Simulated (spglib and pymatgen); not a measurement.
**KSmP3HO10 in P-1**

Space group P-1 (No. 2); a = 7.041 Å, b = 7.819 Å, c = 8.669 Å, α = 73.73°, β = 73.58°, γ = 82.56°

```
atom  site  symmetry       x       y       z
----  ----  --------  ------  ------  ------
K       2i         1  0.2113  0.7150  0.5359
Sm      2i         1  0.2270  0.6306  0.0108
H       2i         1  0.3114  0.1995  0.5787
P       2i         1  0.3276  0.3078  0.8425
P       2i         1  0.1446  0.0392  0.1389
P       2i         1  0.3268  0.2306  0.3138
O       2i         1  0.4106  0.2978  0.6647
O       2i         1  0.5342  0.6299  0.0774
O       2i         1  0.1341  0.4277  0.8727
O       2i         1  0.2771  0.1034  0.9503
O       2i         1  0.9555  0.1534  0.1635
O       2i         1  0.1358  0.8400  0.1736
O       2i         1  0.2785  0.0646  0.2528
O       2i         1  0.5481  0.2512  0.2558
O       2i         1  0.1948  0.3932  0.2591
O       2i         1  0.2541  0.1458  0.5066
```

List all atoms of the conventional cell.

32 atoms, in fractional coordinates:

| atom | x | y | z |
|---|---|---|---|
| K | 0.2113 | 0.7150 | 0.5359 |
| K | 0.7887 | 0.2850 | 0.4641 |
| Sm | 0.2270 | 0.6306 | 0.0108 |
| Sm | 0.7730 | 0.3694 | 0.9892 |
| H | 0.3114 | 0.1995 | 0.5787 |
| H | 0.6886 | 0.8005 | 0.4213 |
| P | 0.3276 | 0.3078 | 0.8425 |
| P | 0.6724 | 0.6922 | 0.1575 |
| P | 0.1446 | 0.0392 | 0.1389 |
| P | 0.8554 | 0.9608 | 0.8611 |
| P | 0.3268 | 0.2306 | 0.3138 |
| P | 0.6732 | 0.7694 | 0.6862 |
| O | 0.4106 | 0.2978 | 0.6647 |
| O | 0.5894 | 0.7022 | 0.3353 |
| O | 0.4658 | 0.3701 | 0.9226 |
| O | 0.5342 | 0.6299 | 0.0774 |
| O | 0.1341 | 0.4277 | 0.8727 |
| O | 0.8659 | 0.5723 | 0.1273 |
| O | 0.2771 | 0.1034 | 0.9503 |
| O | 0.7229 | 0.8966 | 0.0497 |
| O | 0.0445 | 0.8466 | 0.8365 |
| O | 0.9555 | 0.1534 | 0.1635 |
| O | 0.1358 | 0.8400 | 0.1736 |
| O | 0.8642 | 0.1600 | 0.8264 |
| O | 0.2785 | 0.0646 | 0.2528 |
| O | 0.7215 | 0.9354 | 0.7472 |
| O | 0.4519 | 0.7488 | 0.7442 |
| O | 0.5481 | 0.2512 | 0.2558 |
| O | 0.1948 | 0.3932 | 0.2591 |
| O | 0.8052 | 0.6068 | 0.7409 |
| O | 0.2541 | 0.1458 | 0.5066 |
| O | 0.7459 | 0.8542 | 0.4934 |

Structure: Materials Project mp-542266, relaxed with DFT. By spglib and pymatgen, symprec 0.01 Å.
